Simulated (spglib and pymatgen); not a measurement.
**SmGa2: a form to analyse**

```
CELL_PARAMETERS angstrom
      4.20997     0.00000     0.00000
     -2.10499     3.64594     0.00000
      0.00000     0.00000     4.25094
ATOMIC_POSITIONS crystal
  Sm 0.00000 0.00000 0.00000
  Ga 0.33333 0.66667 0.50000
  Ga 0.66667 0.33333 0.50000
```

**Question.** Write the same structure as an XYZ file.

**Answer.** 
```xyz
3
Lattice="4.2100 0.0000 0.0000 -2.1050 3.6459 0.0000 0.0000 0.0000 4.2509" Properties=species:S:1:pos:R:3 pbc="T T T"
Sm     0.0000     0.0000     0.0000
Ga     0.0000     2.4306     2.1255
Ga     2.1050     1.2153     2.1255
```

Coordinates from mp-477 of the Materials Project (computed, not measured). By spglib and pymatgen, symprec 0.01 Å.
